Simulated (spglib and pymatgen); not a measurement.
## SiH₇N₂F₅: one structure

This cell was written in a non-standard basis with a shifted origin.

```xyz
30
Lattice="0.1726 0.0000 6.3106 -6.1390 7.2594 6.3106 0.1726 -7.2594 6.3106" Properties=species:S:1:pos:R:3 pbc="T T T"
F     -5.3717     6.3584     6.3896
F     -2.7704    -0.7427    12.7703
F     -4.0078     4.6670     5.3036
F     -5.8399     2.2699    15.9256
F     -5.7630     2.3890    13.4991
F     -2.6935    -0.8618    10.3438
F     -2.3022     2.4282     3.2343
F     -0.7657    -3.1398     8.4589
F     -2.0496     2.5494     7.1172
F     -4.9465    -1.0222    16.5831
H     -4.8842     3.8024     8.2216
H     -0.2511     0.0892     1.7955
H     -0.6735    -3.4454    10.6789
H     -1.1435    -3.4824     6.0223
H     -4.6788     1.3052    10.6543
H     -4.4632     1.4104    12.2843
H     -1.6421    -2.2752    11.3769
H     -0.1632    -2.2650     5.3578
H     -1.6093     0.2221     7.4990
H     -4.2130     5.0096     9.1776
H     -3.1481     1.4380    11.2614
H     -3.2327     3.7922     8.5131
H     -1.3937     0.1168     9.1290
H     -3.7429    -2.2868    13.8342
N     -0.9968     0.5190     8.2695
N     -0.9852    -2.8654     5.2089
N     -4.0663     1.0083    11.4248
N     -4.0547     4.3926     8.3642
Si    -0.8780    -4.8399     8.3686
Si    -3.9475    -0.8923    11.5239
```

Task: Reduce this cell to its standard setting and name the space group.

Result: Monoclinic, point group m, Pearson symbol mP30; the primitive cell holds 30 atoms. Sites, in one of the equivalent choices of origin:

Space group Pc (No. 7); a = 6.312 Å, b = 7.259 Å, c = 8.804 Å, α = 90.00°, β = 134.21°, γ = 90.00°

```tsv
atom	site	symmetry	x	y	z
Si	2a	1	0.4992	0.7281	0.2479
H	2a	1	0.0955	0.0849	0.3761
H	2a	1	0.8877	0.0798	0.1140
H	2a	1	0.8418	0.0814	0.7246
H	2a	1	0.1484	0.0828	0.7708
H	2a	1	0.2493	0.4254	0.1101
H	2a	1	0.5347	0.4109	0.3684
H	2a	1	0.5854	0.4071	0.2063
N	2a	1	0.9952	0.0001	0.7472
N	2a	1	0.4651	0.4663	0.2322
F	2a	1	0.5309	0.0377	0.7622
F	2a	1	0.8778	0.7075	0.4454
F	2a	1	0.1207	0.7460	0.0496
F	2a	1	0.4822	0.7293	0.4343
F	2a	1	0.5160	0.7239	0.0609
```

Coordinates from mp-1219374 of the Materials Project (computed, not measured). (spglib and pymatgen; tolerance 0.01 Å.)
